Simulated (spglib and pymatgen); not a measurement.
## Li2CrS4: one structure

This cell was written in a non-standard basis with a shifted origin.

```xyz
7
Lattice="-2.5622 0.0000 5.3082 10.5619 0.0000 5.3082 3.9998 1.7143 5.3082" Properties=species:S:1:pos:R:3 pbc="T T T"
Cr     2.4487     0.5034     5.1991
Li     9.8605     0.5034     9.1048
Li     5.5989     0.5034     6.6015
S      2.1357     0.5034     7.5646
S      8.0595     0.5034    10.8309
S      7.3998     0.5034     4.8754
S      2.7618     0.5034     2.8335
```

Task: Reduce this cell to its standard setting and name the space group.

Result: Monoclinic, point group 2/m, Pearson symbol mS14; the primitive cell holds 7 atoms. Sites, in one of the equivalent choices of origin:

Space group C2/m (No. 12); a = 13.1241 Å, b = 3.4286 Å, c = 5.8942 Å, α = γ = 90.00°, β = 115.77°

| atom | site | symmetry | x | y | z |
|---|---|---|---|---|---|
| Li | 4i | m | 0.2084 | 0.5000 | 0.2358 |
| Cr | 2c | 2/m | 0.5000 | 0.5000 | 0.5000 |
| S | 4i | m | 0.3654 | 0.0000 | 0.4390 |
| S | 4i | m | 0.4368 | 0.5000 | 0.0544 |

Coordinates from mp-753833 of the Materials Project (computed, not measured). Analysis: spglib and pymatgen, 0.01 Å.
